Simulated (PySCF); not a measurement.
Gas-phase reaction: 2 H₂O₂ = 2 H₂O + O₂

Method: PySCF energies (xtb for GFN2) plus ideal-gas RRHO corrections (1 bar). 'Table' is the NASA 1993 thermochemical table (part measured, part estimated). † marks an energy on the PBE0/def2-TZVP geometry and frequencies; other levels use their own. MP2 freezes the core. Open shells (unrestricted): O₂ (multiplicity 3); the rest are closed-shell singlets. GFN2 has no spin-polarisation term. MP2 isn't extrapolated to the basis-set limit. Warning, point group unlike the PBE0 one: H₂O₂ (GFN2-xTB).

Levels: a) PBE0/def2-TZVP; b) HF/def2-TZVP†; c) GFN2-xTB; d) LDA/def2-TZVP†; e) MP2/def2-SVP†.

**Question.** Order the levels by the distance of their ΔH°(298 K) from the table for this reaction, closest first.

**Answer.** a (-12 kJ), e (-34 kJ), d (+48 kJ), b (-111 kJ), c (+370 kJ)

The table gives -211 kJ. The order holds for this reaction alone, and for the 1993 entries, some of which have been revised since.
